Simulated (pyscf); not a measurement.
A first-order saddle from PySCF, ωB97X-D3(BJ)/def2-SVP:

```xyz
13

O     -1.0647     0.4377     1.1697
Si    -1.4806    -0.9432     0.2932
O     -0.5681    -1.0836    -1.0303
F     -3.0376    -0.7786    -0.0476
F     -1.3341    -2.2137     1.2489
H     -1.3913     1.4749     0.9068
H      0.0157    -0.3349    -1.2622
O      0.7463     1.3757    -0.8887
Si     0.5326     1.3730     0.7880
H      0.3388     2.1215    -1.3467
H     -0.8393     2.4634     0.6326
H      1.3322     0.1428     1.0874
H      1.1578     2.3916     1.6746
```
Charge 0, spin multiplicity 1.

Surface: singlet, charge 0. Lowest wavenumbers (cm⁻¹): 1248i, 22, 132, 170, 185.

Q: What reaction is this the transition state of?

A: HO–Si(OH)(F)–F + silanol (HO–SiH₃) ⇌ HO–SiH₂–O–Si(OH)(F)–F + hydrogen (H₂), a four-centre exchange read from left to right: H–O, H–Si broken and O–Si, H–H formed. At ωB97M-D3(BJ)/def2-TZVP it lies +31.4 kcal/mol from the left side and +57.2 kcal/mol from the right (each side as separated species at their lowest minima found). On the reactant side the descent ends in a bound adduct (not fully relaxed), 8.2 kcal/mol under the separated species and 38.8 kcal/mol under the saddle at ωB97X-D3(BJ)/def2-TZVP. The same reactants have a lower exit, to HO–Si(OH)(F)–O–SiH₃ + HF (barrier +20.7 kcal/mol at ωB97M-D3(BJ), against +31.4 kcal/mol here). This is the saddle that the search found; another between the same sides may lie lower.
